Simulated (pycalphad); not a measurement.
Source of the numbers: pycalphad with the COST 507 light-alloy database (1999); pressure 1 atm. No gas phase is included, though pure Al would boil below 3050 K. The database dates from 1999; later assessments differ in places, in temperatures and in the compounds included. Diffusion is slow at the low end, where real alloys seldom reach equilibrium.

Q: How does the equilibrium phase assembly of W-95.3Al (at.%) change on cooling from 3050 K to 500 K?

A: 
| T (K) | phases above | phases below |
|---|---|---|
| 1518.0 | liquid | AL4W + liquid |
| 1150 ± 1 | AL4W + liquid | AL5W + liquid |
| 969.5 | AL5W + liquid | AL12W + liquid |
| 933.5 | AL12W + liquid | AL12W + fcc |
Changes were sought between steps of 50 K, so a narrower field can be missed.

Database names, with the compositions (at.%) that they take in these runs: AL4W: Al 80 W 20; AL5W: Al 83 W 17; AL12W: Al 92 W 8.
